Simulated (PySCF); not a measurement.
Gas-phase reaction: 2 AlH₂Cl + H₂ → 2 AlH₃ + 2 Cl

Computed with PySCF and rigid-rotor harmonic-oscillator thermochemistry at 1 bar. † marks an energy on the PBE0/def2-TZVP geometry and frequencies; other levels use their own. MP2 freezes the core. 6-31G* has spherical d functions here. Open shells (unrestricted): Cl (multiplicity 2, electronic degeneracy 6); the rest are closed-shell singlets. Spin-orbit splitting is ignored; it lowers the true energy and changes the entropy of Cl. B3LYP is the form with VWN-RPA correlation. AlH₂Cl, AlH₃: computed as isolated molecules; such fragments, hydroxides, amides, oligomers or adducts are transient or little studied in the gas. MP2 isn't extrapolated to the basis-set limit; its ΔH°(298 K) is 707.0 kJ in def2-SVP and 757.5 kJ in def2-TZVPP. The harmonic model lacks anharmonicity and excited electronic states, which grow with temperature; levels with a mode under 35 cm⁻¹ are left out.

ΔH° and ΔS° at 298 K: B3LYP/6-31G* 688 kJ, 114 J/K; BLYP/def2-TZVP† 704 kJ, 114 J/K; HF/def2-TZVP† 575 kJ, 114 J/K; MP2/def2-SVP† 707 kJ, 114 J/K; PBE0/def2-QZVP† 732 kJ, 114 J/K; ωB97M-V/def2-TZVP† 741 kJ, 114 J/K.

Task: With the heat capacities included, give log10 K (1 bar) at 800, 1000, 1200, 1400, 1800 K from B3LYP/6-31G*, BLYP/def2-TZVP†, HF/def2-TZVP†, MP2/def2-SVP†, PBE0/def2-QZVP†, ωB97M-V/def2-TZVP†.

Result: 
```
T (K)  B3LYP/6-31G*  BLYP/def2-TZVP†  HF/def2-TZVP†  MP2/def2-SVP†  PBE0/def2-QZVP†  ωB97M-V/def2-TZVP†
-----  ------------  ---------------  -------------  -------------  ---------------  ------------------
800           -39.0            -40.0          -31.6          -40.2            -41.9               -42.5
1000          -30.1            -30.9          -24.1          -31.0            -32.3               -32.8
1200          -24.1            -24.7          -19.1          -24.9            -26.0               -26.3
1400          -19.8            -20.3          -15.5          -20.5            -21.4               -21.7
1800          -14.1            -14.5          -10.7          -14.6            -15.3               -15.6
```
